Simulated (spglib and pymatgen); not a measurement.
A powder of Ge₉Pd₂₅ is trigonal.

Simulated powder pattern, Mo Kα, λ = 0.71073 Å (kinematic, ideal powder, no thermal factors, no anomalous dispersion; the 18 strongest lines at most, above 1 %, up to 2θ = 45°):

| 2θ (°) | I/Imax (%) |
|---|---|
| 16.85 | 10 |
| 17.16 | 42 |
| 17.29 | 45 |
| 18.53 | 18 |
| 18.91 | 100 |
| 19.13 | 76 |
| 20.23 | 7.9 |
| 20.44 | 22 |
| 23.36 | 9.7 |
| 27.02 | 11 |
| 30.15 | 9.6 |
| 30.29 | 17 |
| 32.02 | 6.2 |
| 32.19 | 6.5 |
| 32.92 | 17 |
| 33.32 | 6.4 |
| 35.35 | 7.3 |
| 38.35 | 7.2 |

**Question.** Index the lines and give the lattice centring and cell parameters.

**Answer.** Centring P, a = 7.4091 Å, b = 7.4091 Å, c = 10.6619 Å, α = 90.00°, β = 90.00°, γ = 120.00°. Lines: 16.85° (2 1 -3 0)+(1 2 -3 0), 17.16° (2 0 -2 3)+(0 2 -2 3), 17.29° (3 -1 -2 1)+(2 1 -3 1), 18.53° (1 2 -3 2)+(2 1 -3 2), 18.91° (1 1 -2 4)+(2 -1 -1 4), 19.13° (3 0 -3 0), 20.23° (1 0 -1 5)+(0 1 -1 5), 20.44° (3 -2 -1 3)+(3 -1 -2 3), 23.36° (3 1 -4 1)+(1 3 -4 1), 27.02° (4 -2 -2 4)+(2 2 -4 4), 30.15° (4 -3 -1 5)+(4 -1 -3 5), 30.29° (2 3 -5 3)+(3 2 -5 3), 32.02° (3 2 -5 4)+(2 3 -5 4), 32.19° (4 0 -4 5)+(0 4 -4 5), 32.92° (2 -1 -1 8)+(1 1 -2 8), 33.32° (4 1 -5 4)+(1 4 -5 4), 35.35° (5 -4 -1 5)+(5 -1 -4 5), 38.35° (2 2 -4 8)+(4 -2 -2 8). The structure behind the pattern has space group P-3 (No. 147); the lines alone need not fix it.

The structure is the DFT-relaxed one (GGA, GGA+U or r2SCAN) of Materials Project entry mp-15843. Analysis: spglib and pymatgen, 0.01 Å.
